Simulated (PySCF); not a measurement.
Gas-phase reaction: Si + 2 H₃SiOH → 2 H₂SiO + SiH₄

Energies from PySCF (xtb for GFN2), thermal terms from the rigid-rotor harmonic-oscillator model, ideal gas at 1 bar. † marks an energy on the PBE0/def2-TZVP geometry and frequencies; other levels use their own. Open shells (unrestricted): Si (multiplicity 3); the rest are closed-shell singlets. GFN2 has no spin-polarisation term. Spin-orbit splitting is ignored; it lowers the true energy and changes the entropy of Si. H₃SiOH, H₂SiO: computed as isolated molecules; such fragments, hydroxides, amides, oligomers or adducts are transient or little studied in the gas.

ωB97X-V/def2-TZVP† gives ΔH°(298 K) = -63 kJ.

Q: What do ωB97M-V/def2-TZVP†, PBE0/def2-QZVP†, GFN2-xTB give?

A: ωB97M-V/def2-TZVP†: -60 kJ; PBE0/def2-QZVP†: -36 kJ; GFN2-xTB: -456 kJ. For scale, ΔH°(298 K) is -63 kJ at this level, -60 kJ at ωB97M-V/def2-TZVP†, and runs from -456 to 80 kJ over the 20 levels computed.
